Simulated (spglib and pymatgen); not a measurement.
An unreduced description of a crystal follows.

```
RbCaZrF7
1.0
    3.49594    -5.68319     0.00000
   -3.49594     5.68319     8.66226
   -6.99187     0.00000    -8.66226
Ca F Rb Zr
2 14 2 2
Direct
  0.54880   0.30790   0.80848
  0.19264   0.18918   0.18976
  0.25477   0.34751   0.84809
  0.84191   0.93465   0.43523
  0.58976   0.98822   0.98880
  0.95776   0.93560   0.19911
  0.78368   0.56148   0.79913
  0.40525   0.47661   0.47719
  0.25782   0.03562   0.79913
  0.98587   0.67015   0.17073
  0.33619   0.02047   0.52105
  0.75557   0.82693   0.82751
  0.89953   0.56243   0.56301
  0.48667   0.14957   0.15015
  0.15168   0.50886   0.00944
  0.48362   0.46146   0.19911
  0.87072   0.24854   0.49912
  0.37072   0.74854   0.49912
  0.69918   0.69136   0.19194
  0.04226   0.80572   0.80630
```

Question: Find the space group, the conventional cell and the occupied Wyckoff positions.

Answer: Orthorhombic, point group mmm, Pearson symbol oS40; the primitive cell holds 20 atoms. Sites, in one of the equivalent choices of origin:

Space group Cmcm (No. 63); a = 6.992 Å, b = 11.366 Å, c = 8.662 Å, α = β = γ = 90.00°

```
atom  site  symmetry       x       y       z
----  ----  --------  ------  ------  ------
Rb      4a     2/m..  0.0000  0.0000  0.0000
Ca      4c       m2m  0.0000  0.3094  0.2500
Zr      4c       m2m  0.0000  0.6928  0.2500
F       4c       m2m  0.0000  0.5103  0.2500
F       8f       m..  0.0000  0.7000  0.0129
F       8g       ..m  0.3248  0.3468  0.2500
F       8g       ..m  0.2064  0.1425  0.2500
```

The structure is the DFT-relaxed one (GGA, GGA+U or r2SCAN) of Materials Project entry mp-1209261. By spglib and pymatgen, symprec 0.01 Å.
